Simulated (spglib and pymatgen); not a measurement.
A powder of EuVO₄ is tetragonal.

Simulated powder pattern, Cu Kα, λ = 1.54184 Å (kinematic, ideal powder, no thermal factors, no anomalous dispersion; the 18 strongest lines at most, above 1 %, up to 2θ = 90°):

| 2θ (°) | I/Imax (%) |
|---|---|
| 18.44 | 36 |
| 24.40 | 100 |
| 30.76 | 13 |
| 32.93 | 70 |
| 34.78 | 22 |
| 39.65 | 15 |
| 44.22 | 9.8 |
| 47.11 | 13 |
| 48.65 | 59 |
| 50.01 | 16 |
| 56.41 | 14 |
| 61.19 | 17 |
| 63.47 | 11 |
| 65.63 | 6.2 |
| 69.07 | 10 |
| 72.35 | 13 |
| 82.84 | 11 |
| 84.88 | 11 |

### Question
Assign Miller indices and find the cell.

### Answer
Centring I, a = b = 7.2949 Å, c = 6.4019 Å, α = β = γ = 90.00°. Lines: 18.44° (101), 24.40° (200), 30.76° (211), 32.93° (112), 34.78° (220), 39.65° (301), 44.22° (103), 47.11° (321), 48.65° (312), 50.01° (400), 56.41° (420), 61.19° (332), 63.47° (204), 65.63° (431)+(501), 69.07° (224), 72.35° (512), 82.84° (532), 84.88° (424). The structure behind the pattern has space group I4₁/amd, origin choice 1 (No. 141); the lines alone need not fix it.

Coordinates from mp-22796 of the Materials Project (computed, not measured). By spglib and pymatgen, symprec 0.01 Å.
